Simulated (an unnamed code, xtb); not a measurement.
One start relaxed at several levels (xtb for GFN2-xTB, else the unnamed code in def2-TZVP; the unnamed code runs restricted): [C4H9Si]+ (intended: bonds 1 C–C, 9 C–H, 3 C–Si), torsions set: C1-C2-Si3-C4 = 180 deg, C4-Si3-C5-H12 = -60 deg.

```xyz
14

C      0.4216     1.5840    -1.8729
C     -0.4803     1.1261    -1.0046
Si    -0.1571    -0.2046     0.2630
C     -1.5674    -0.7078     1.3963
C      1.5402    -0.9946     0.4211
H      1.4347     1.2198    -1.9192
H      0.1701     2.3641    -2.5778
H     -1.4761     1.5587    -1.0193
H     -1.7848    -1.7715     1.3175
H     -1.3210    -0.5172     2.4410
H     -2.4863    -0.1652     1.1738
H      1.9670    -0.8244     1.4106
H      2.2456    -0.5936    -0.3062
H      1.4939    -2.0738     0.2767
```
Charge +1, spin multiplicity 1.

The start has about Cs symmetry, which a relaxation tends to keep; saddle points are then followed down their imaginary modes, and whether a run stops on one can hang on numerical noise. Bonds are judged by distance (1.2 times the sum of covalent radii, 1.32 for bridging hydrogen, 1.5 where pieces are held stiffly; atoms across a flat four-ring of two O, N, S or halogen bridges, and doubly bridged s-block atoms, are not joined).

| level | first stationary point | lowering from it (kcal/mol) | final structure | point group | C–C bonds (Å) | C–Si bonds (Å) | C–H bonds (Å) | lowest mode (cm⁻¹) | rough cost (core-s, shared machine) |
|---|---|---|---|---|---|---|---|---|---|
| GFN2-xTB | saddle of order 2, 59i, 25i cm⁻¹ | 0.2 | same bonds | C1 | 1.334 | 1.868 to 1.880 | 1.078 to 1.091 | 20 | - |
| PBE | probably a shallow saddle point (42i cm⁻¹; another run reaches a lower structure with the same bonds) | 0.0 | same bonds | C1 | 1.352 | 1.815 to 1.838 | 1.093 to 1.106 | 31 | 800 |
| PBE0 | minimum | 0.0 | same bonds | C1 | 1.342 | 1.802 to 1.826 | 1.086 to 1.099 | 38 | 1000 |
